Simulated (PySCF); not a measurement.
Gas-phase reaction: 2 TiOCl₂ + 2 F₂ → TiCl₄ + TiF₄ + 2 O

Method: PySCF energies (xtb for GFN2) plus ideal-gas RRHO corrections (1 bar). † marks an energy on the PBE0/def2-TZVP geometry and frequencies; other levels use their own. MP2 and CCSD(T) freeze the core. Open shells (unrestricted): O (multiplicity 3); the rest are closed-shell singlets. GFN2 has no spin-polarisation term. Spin-orbit splitting is ignored; it lowers the true energy and changes the entropy of O. B3LYP is the form with VWN-RPA correlation. MP2 isn't extrapolated to the basis-set limit. CCSD(T) isn't extrapolated to the basis-set limit. Warning, large T1 diagnostic: TiCl₄, TiF₄, TiOCl₂ (CCSD(T)/def2-SVP†). Warning, point group unlike the PBE0 one: TiOCl₂ (GFN2-xTB).

```tsv
level	ΔH°(298 K), kJ
B3LYP/def2-TZVP†	-670
BLYP/def2-TZVP†	___
CCSD(T)/def2-SVP†	-679
GFN2-xTB	___
HF/def2-TZVP†	-1218
MP2/def2-SVP†	-583
MP2/def2-TZVPP†	-542
PBE0/def2-SVP†	-669
PBE0/def2-TZVP	___
r2SCAN/def2-TZVP†	-687
LDA/def2-TZVP†	___
```

**Question.** Complete the blanks.

**Answer.** 
- BLYP/def2-TZVP†, ΔH°(298 K), kJ: -589
- GFN2-xTB, ΔH°(298 K), kJ: -322
- PBE0/def2-TZVP, ΔH°(298 K), kJ: -675
- LDA/def2-TZVP†, ΔH°(298 K), kJ: -487
